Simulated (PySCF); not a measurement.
Level of theory: PBE0-D3(BJ)/def2-TZVPD (PySCF). Gas-phase values, no solvent. 

Reference species (SMILES): `[F][Al-][SiH3]` (lower singlet) (charge -1, multiplicity 1).

```json
{
  "HOMO": "-0.27 eV"
}
```

Changed species: `[Cl][Al-][F]` (lower singlet) (X = chloro, multiplicity 1; the reference has X = silyl, multiplicity 1).

Question: Predict the effect on the HOMO.

Answer: the HOMO drops by 0.40 eV, to -0.67 eV.
